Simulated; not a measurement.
Input and output of a self-consistent single point for Na2S (Fm-3m, 3 atoms in the cell) (unnamed code).

Computed with PBE (plane waves, PAW; the unnamed code).

The change in words: lattice scaled by 0.98. Reference geometry:
```
CELL_PARAMETERS angstrom
      0.00000     3.33213     3.33213
      3.33213     0.00000     3.33213
      3.33213     3.33213     0.00000
ATOMIC_POSITIONS crystal
  Na 0.25000 0.25000 0.25000
  Na 0.75000 0.75000 0.75000
  S  0.00000 0.00000 0.00000
```

Reference input (self-consistent single point, DFT, PBE, plane waves, default PAW files): kpoints.mp_grid.grid = 6 6 6; hamiltonian.xc = pbe; hamiltonian.pseudopotentials = {kind: paw} (the program's default PAW files); scf.occupations.method = fermi_dirac; scf.occupations.width = 0.02 eV. This run's input differs from it in these lines:

```diff
@@ -3,5 +3,5 @@
   lattice:
-    - [0.00000000, 3.33213000, 3.33213000]
-    - [3.33213000, 0.00000000, 3.33213000]
-    - [3.33213000, 3.33213000, 0.00000000]
+    - [0.00000000, 3.26548700, 3.26548700]
+    - [3.26548700, 0.00000000, 3.26548700]
+    - [3.26548700, 3.26548700, 0.00000000]
   atoms:
```

The program printed (abridged):

```
SCF iter   1: F=—  HF=-3878.141988 eV  |F-HF|=—  |Δ(HF+E_count)|=         —  Δρ=3.46e-4  dr2=1.13e-4  ethr=1.77e-3  ⟨swp⟩=5.9  Hψ=1243  notcnv=0
all-band conjugate gradients solve this SCF's bands
preconditioner: auto → none
SCF iter   2: F=—  HF=-3878.141281 eV  |F-HF|=—  |Δ(HF+E_count)|=   7.08e-4  Δρ=6.19e-4  dr2=6.13e-4  ethr=4.71e-7  ⟨swp⟩=3.0  Hψ=646  notcnv=0
SCF iter   3: F=—  HF=-3878.141172 eV  |F-HF|=—  |Δ(HF+E_count)|=   1.09e-4  Δρ=3.77e-4  dr2=2.31e-4  ethr=4.71e-7  ⟨swp⟩=2.0  Hψ=319  notcnv=0
SCF iter   4: F=—  HF=-3878.141123 eV  |F-HF|=—  |Δ(HF+E_count)|=   4.84e-5  Δρ=4.49e-5  dr2=2.95e-6  ethr=4.71e-7  ⟨swp⟩=2.0  Hψ=320  notcnv=0
SCF iter   5: F=—  HF=-3878.141059 eV  |F-HF|=—  |Δ(HF+E_count)|=   6.46e-5  Δρ=8.01e-5  dr2=9.27e-6  ethr=1.23e-8  ⟨swp⟩=2.7  Hψ=470  notcnv=0
SCF iter   6: F=—  HF=-3878.141056 eV  |F-HF|=—  |Δ(HF+E_count)|=   2.66e-6  Δρ=2.34e-5  dr2=7.51e-7  ethr=1.23e-8  ⟨swp⟩=2.0  Hψ=320  notcnv=0
SCF iter   7: F=-3878.141056 eV  HF=-3878.141056 eV  |F-HF|=6.55e-8  |Δ(HF+E_count)|=   2.07e-7  Δρ=7.69e-6  dr2=8.45e-8  ethr=4.17e-10  ⟨swp⟩=3.0  Hψ=847  notcnv=0
SCF 1 converged in 7 iterations: F = -3878.141056 eV  dr2 = 8.45e-8
Free energy (F): -3878.141056 eV
Internal energy: -3878.141056 eV  (E = F + TS)
E sigma→0 (E₀):  -3878.141056 eV
Fermi energy:    3.333471 eV
--- Forces (eV/Å), atoms counted from 1 ---
  atom   1  Na    -0.00000000    -0.00000000     0.00000000
   [... zero for the other atoms too ...]
--- Stress (GPa, compression-positive) ---
        0.495606       0.000000       0.000000
        0.000000       0.495606       0.000000
       -0.000000       0.000000       0.495606
  P = ⅓ Tr σ = 0.4956 GPa (4.956 kbar)
  The stress holds the Pulay correction. Without it, at fixed plane waves, as pw.x and ABINIT print it: P = 0.4924 GPa
```

The run converged in 7 iterations. Against the reference run the free energy goes down by 3.2 meV/atom, the pressure goes from -1.12 to 0.50 GPa and the gap on the mesh goes from 2.308 to 2.503 eV.

The starting cell has typed, rounded lattice constants, without a prior relaxation at this level. Its lattice was rescaled by a random factor within 2.5 % of one. For this run, on top of that: lattice scaled by 0.98. The unnamed code's pressure includes its estimate of the finite-basis (Pulay) stress.

Keys are those of the unnamed code.
